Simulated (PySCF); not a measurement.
Species: [Zn(NH2)(F)] (charge 0, multiplicity 1).

Question: What is the computed HOMO–LUMO gap, charge on the central atom (meta-Löwdin), HOMO, mean distance from the central atom to its bonded neighbours, dipole moment, LUMO, coordination number and charge on the central atom (Mulliken) (PySCF with TPSSh-D3(BJ)/def2-TZVP // TPSS-D3(BJ)/def2-SVP)?

Answer: 
```yaml
HOMO–LUMO gap: 5.40 eV
charge on the central atom (meta-Löwdin): 1.25 e
HOMO: -6.81 eV
mean_distance_from_the_central_atom_to_its_bonded_neighbours: 1.785 Å
dipole_moment: 2.67 D
LUMO: -1.41 eV
coordination_number: 2
charge on the central atom (Mulliken): 0.64 e
```
